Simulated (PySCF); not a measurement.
PySCF input (TPSSh/def2-TZVPD):

```python
from pyscf import gto, scf, dft

mol = gto.M(
    atom='''
    Si   -0.00000000   -0.00000000   -0.60350061
    F     0.00000000    0.00000000    0.93877873
    ''',
    basis='def2-tzvpd',
    charge=1,
    spin=0,
    verbose=4,
)

mf = dft.RKS(mol, xc='tpssh').density_fit(auxbasis='def2-universal-jkfit')
mf.grids.level = 3
mf.conv_tol = 1e-9
mf.max_cycle = 100
mf.max_memory = 1500
mf.kernel()
if not mf.converged:
    mf = mf.newton()
    mf.kernel(mf.make_rdm1())
mf.analyze()
```

End of the output:

```
Extra cycle  E= -389.095461182584  delta_E= 1.36e-12  |g|= 6.75e-07  |ddm|= 1.37e-06
converged SCF energy = -389.095461182584
**** SCF Summaries ****
Total Energy =                        -389.095461182583563
Nuclear Repulsion Energy =              43.232329479249842
One-electron Energy =                 -619.187860687580724
Two-electron Energy =                  186.860070025747348
Two-electron Coulomb Energy =          217.947523391240537
DFT Exchange-Correlation Energy =      -31.087453365493175
HOMO-LUMO gap [eV] =                     6.746636940826169
**** MO energy ****
MO #1   energy= -66.3921277144076  occ= 2
MO #2   energy= -24.9134836339212  occ= 2
MO #3   energy= -5.60997396232349  occ= 2
MO #4   energy= -3.95901080660393  occ= 2
MO #5   energy= -3.95901080660384  occ= 2
MO #6   energy= -3.95272032663736  occ= 2
MO #7   energy= -1.48171821502719  occ= 2
MO #8   energy= -0.814833521140784 occ= 2
MO #9   energy= -0.725216370816429 occ= 2
MO #10  energy= -0.725216370816388 occ= 2
MO #11  energy= -0.631723355890763 occ= 2
MO #12  energy= -0.383789019291096 occ= 0
MO #13  energy= -0.383789019291049 occ= 0
MO #14  energy= -0.25840762932782  occ= 0
MO #15  energy= -0.14122295289569  occ= 0
MO #16  energy= -0.116659161269619 occ= 0
MO #17  energy= -0.116659062270417 occ= 0
MO #18  energy= -0.0748074861955649 occ= 0
MO #19  energy= -0.0748074861955262 occ= 0
MO #20  energy= -0.070389645027395 occ= 0
MO #21  energy= -0.0619257060333099 occ= 0
MO #22  energy= -0.0619257060332838 occ= 0
MO #23  energy= -0.0208822974441357 occ= 0
MO #24  energy= 0.0615785934255767 occ= 0
MO #25  energy= 0.0648453820366449 occ= 0
MO #26  energy= 0.0648453820366655 occ= 0
MO #27  energy= 0.0743902726276981 occ= 0
MO #28  energy= 0.0743906570305768 occ= 0
MO #29  energy= 0.113800029834569  occ= 0
MO #30  energy= 0.114059219308565  occ= 0
MO #31  energy= 0.114059219308598  occ= 0
MO #32  energy= 0.1952917782179    occ= 0
MO #33  energy= 0.282190257612029  occ= 0
MO #34  energy= 0.282190347608845  occ= 0
MO #35  energy= 0.296702141164156  occ= 0
MO #36  energy= 0.409248939397789  occ= 0
MO #37  energy= 0.409248939397813  occ= 0
MO #38  energy= 0.459443930389174  occ= 0
MO #39  energy= 0.582134418587412  occ= 0
MO #40  energy= 0.582134418587465  occ= 0
MO #41  energy= 0.699597120916669  occ= 0
MO #42  energy= 0.699597120916718  occ= 0
MO #43  energy= 0.726391374695938  occ= 0
MO #44  energy= 0.74216773380121   occ= 0
MO #45  energy= 0.742169128482407  occ= 0
MO #46  energy= 0.767308319374464  occ= 0
MO #47  energy= 0.767308319374536  occ= 0
MO #48  energy= 0.839525168310881  occ= 0
MO #49  energy= 0.839526867050441  occ= 0
MO #50  energy= 0.851097345934596  occ= 0
MO #51  energy= 0.929520826480169  occ= 0
MO #52  energy= 0.929520826480294  occ= 0
MO #53  energy= 0.930763849100384  occ= 0
MO #54  energy= 1.12995357649688   occ= 0
MO #55  energy= 1.20378675229549   occ= 0
MO #56  energy= 1.20378675229556   occ= 0
MO #57  energy= 1.3423765279156    occ= 0
MO #58  energy= 1.93189311212361   occ= 0
MO #59  energy= 1.93189551489049   occ= 0
MO #60  energy= 2.17857998912399   occ= 0
MO #61  energy= 2.17857998912401   occ= 0
MO #62  energy= 2.47509328251652   occ= 0
MO #63  energy= 3.0387496144489    occ= 0
MO #64  energy= 3.03874961444893   occ= 0
MO #65  energy= 3.56655722253294   occ= 0
MO #66  energy= 3.92121181117432   occ= 0
MO #67  energy= 5.69758471140368   occ= 0
MO #68  energy= 5.69758471140377   occ= 0
MO #69  energy= 5.97903210928255   occ= 0
MO #70  energy= 6.59681279857885   occ= 0
MO #71  energy= 6.5968127985789    occ= 0
MO #72  energy= 6.61847172251774   occ= 0
MO #73  energy= 6.61850120078721   occ= 0
MO #74  energy= 6.71266392063963   occ= 0
MO #75  energy= 6.71266392063971   occ= 0
MO #76  energy= 6.84938169892267   occ= 0
MO #77  energy= 8.12885310995636   occ= 0
MO #78  energy= 8.12903767473958   occ= 0
MO #79  energy= 8.28857287579698   occ= 0
MO #80  energy= 8.288572875797     occ= 0
MO #81  energy= 8.48104414588139   occ= 0
MO #82  energy= 10.35367334356     occ= 0
MO #83  energy= 56.8824128824213   occ= 0
 ** Mulliken pop on meta-lowdin orthogonal AOs  **
 ** Mulliken pop  **
pop of  0 Si 1s           1.99999
pop of  0 Si 2s           1.99973
pop of  0 Si 3s           1.83806
pop of  0 Si 4s           0.00773
pop of  0 Si 5s           0.00136
pop of  0 Si 6s           0.00038
pop of  0 Si 2px          1.99986
pop of  0 Si 2py          1.99986
pop of  0 Si 2pz          1.99991
pop of  0 Si 3px          0.14038
pop of  0 Si 3py          0.14038
pop of  0 Si 3pz          0.47271
pop of  0 Si 4px          0.00620
pop of  0 Si 4py          0.00620
pop of  0 Si 4pz          0.01306
pop of  0 Si 5px          0.00005
pop of  0 Si 5py          0.00005
pop of  0 Si 5pz          0.00326
pop of  0 Si 6px          0.00001
pop of  0 Si 6py          0.00001
pop of  0 Si 6pz          0.00026
pop of  0 Si 3dxy         0.00000
pop of  0 Si 3dyz         0.00901
pop of  0 Si 3dz^2        0.00976
pop of  0 Si 3dxz         0.00901
pop of  0 Si 3dx2-y2      0.00000
pop of  0 Si 4dxy         0.00000
pop of  0 Si 4dyz         0.00232
pop of  0 Si 4dz^2        0.00087
pop of  0 Si 4dxz         0.00232
pop of  0 Si 4dx2-y2      0.00000
pop of  0 Si 5dxy         0.00000
pop of  0 Si 5dyz         0.00015
pop of  0 Si 5dz^2        0.00175
pop of  0 Si 5dxz         0.00015
pop of  0 Si 5dx2-y2      0.00000
pop of  0 Si 4f-3         0.00000
pop of  0 Si 4f-2         0.00000
pop of  0 Si 4f-1         0.00079
pop of  0 Si 4f+0         0.00027
pop of  0 Si 4f+1         0.00079
pop of  0 Si 4f+2         0.00000
pop of  0 Si 4f+3         0.00000
pop of  1 F 1s            1.99998
pop of  1 F 2s            1.83602
pop of  1 F 3s            0.00096
pop of  1 F 4s            0.00106
pop of  1 F 5s            0.00093
pop of  1 F 6s            0.00041
pop of  1 F 2px           1.83233
pop of  1 F 2py           1.83233
pop of  1 F 2pz           1.79753
pop of  1 F 3px           0.00012
pop of  1 F 3py           0.00012
pop of  1 F 3pz           0.00041
pop of  1 F 4px           0.00141
pop of  1 F 4py           0.00141
pop of  1 F 4pz           0.00184
pop of  1 F 5px           0.00101
pop of  1 F 5py           0.00101
pop of  1 F 5pz           0.00048
pop of  1 F 3dxy          0.00000
pop of  1 F 3dyz          0.00439
pop of  1 F 3dz^2         0.00790
pop of  1 F 3dxz          0.00439
pop of  1 F 3dx2-y2       0.00000
pop of  1 F 4dxy          0.00000
pop of  1 F 4dyz          0.00167
pop of  1 F 4dz^2         0.00269
pop of  1 F 4dxz          0.00167
pop of  1 F 4dx2-y2       0.00000
pop of  1 F 5dxy          0.00000
pop of  1 F 5dyz          0.00021
pop of  1 F 5dz^2         0.00046
pop of  1 F 5dxz          0.00021
pop of  1 F 5dx2-y2       0.00000
pop of  1 F 4f-3          0.00000
pop of  1 F 4f-2          0.00000
pop of  1 F 4f-1          0.00011
pop of  1 F 4f+0          0.00024
pop of  1 F 4f+1          0.00011
pop of  1 F 4f+2          0.00000
pop of  1 F 4f+3          0.00000
 ** Mulliken atomic charges  **
charge of    0Si =      1.33340
charge of    1F =     -0.33340

WARN: System has nonzero charge 1; the dipole moment is origin-dependent.
Location of origin: [0. 0. 0.]

Dipole moment(X, Y, Z, Debye): -0.00000,  0.00000, -3.25458
```
